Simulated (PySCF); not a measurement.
Gas-phase reaction: 3 SiH4 + C3H8 + C3H4 (propyne) = 3 (CH3)2SiH2

Computed with PySCF and rigid-rotor harmonic-oscillator thermochemistry at 1 bar. † marks an energy on the PBE0/def2-TZVP geometry and frequencies; other levels use their own. MP2 freezes the core. 6-31G* has spherical d functions here. All species are closed-shell singlets. MP2 isn't extrapolated to the basis-set limit; its ΔH°(298 K) is -390.9 kJ in def2-SVP and -441.7 kJ in def2-TZVPP. The harmonic model lacks anharmonicity and excited electronic states, which grow with temperature; levels with a mode under 35 cm⁻¹ are left out. Internal rotation in C3H8, (CH3)2SiH2 is treated as a harmonic vibration of one conformer, which makes the entropy rough.

```tsv
level	ΔE electronic, kJ	ΔH°(298 K), kJ	ΔS°(298 K), J/K	ΔG°(2000 K), kJ
HF/6-31G*	-408	-368	-237	58
M06-2X/def2-TZVP†	-482	-441	-238	-16
MP2/def2-TZVPP†	-482	-442	-238	-16
PBE/def2-TZVP†	-475	-435	-238	-9
PBE0/def2-TZVP	-497	-457	-238	-31
```
ΔH° is lowest at PBE0/def2-TZVP and highest at HF/6-31G*. No reference value is set beside these.
